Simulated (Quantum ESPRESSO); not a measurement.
# A worked fit of the energy against the cutoff, with one run withheld: LiF (I4mm, 2 atoms in the cell)

```xyz
2
Lattice="0.0000 2.0210 2.0210 2.0210 0.0000 2.0210 2.0210 2.0210 0.0000" Properties=species:S:1:pos:R:3 pbc="T T T"
Li     0.0000     0.0000     0.0500
F      2.0210     2.0210     2.0210
```

Method: PBE, SSSP 1.1.2 efficiency (PBE) pseudopotentials (plane waves; Quantum ESPRESSO).

Base settings: ecutwfc = 40 Ry; ecutrho = 320 Ry; occupations = smearing; smearing = fd; degauss = 0.0036749 Ry; potentials = {Li: li_pbe_v1.4.uspp.F.UPF, F: f_pbe_v1.4.uspp.F.UPF}; K_POINTS = automatic 8 8 8 0 0 0; conv_thr = 1e-09 Ry; mixing_beta = 0.3.

The last step of the ladder, which sets the zero, is ecutwfc = 96 Ry.

The starting cell has typed, rounded lattice constants, without a prior relaxation at this level. Its lattice was rescaled by up to half a per cent. One atom was moved a little off its site on purpose.

An empirical form for the window shown: the miss falls exponentially with the largest wave vector, which goes as √cutoff: ln(ΔF) = a + b·√cutoff.

```
ecutwfc  √cutoff (√Ry)  F less the last step's (meV/atom)  ln of it
-------  -------------  ---------------------------------  --------
22 Ry            4.690                            1461.51     7.287
24 Ry            4.899                                  ?         ?
28 Ry            5.292                             226.01     5.421
32 Ry            5.657                              58.59     4.071
36 Ry            6.000                              12.03     2.487
```

Question: Fit the line to the 4 rows given and predict the withheld one.

Answer: Means: x̄ = 5.4097, ȳ = 4.8165. Σ(x − x̄)(y − ȳ) = -3.409 and Σ(x − x̄)² = 0.9414, so b = -3.621 and a = ȳ − b·x̄ = 24.405; ΔF halves for each 0.19 in √cutoff. The largest residual of the fitted rows is 0.19. At x = 4.899 the line gives 6.666, that is 785 meV/atom. The run gave 793.13 meV/atom, a miss of 8.13 meV/atom (1 %). The table is a window of a longer ladder. The rows were chosen because the form fits them, the withheld one included, so this shows the method and is no test of the form.

Left out of this page: 10 runs of the series outside the window shown, repeating another row's setting, or not comparable.
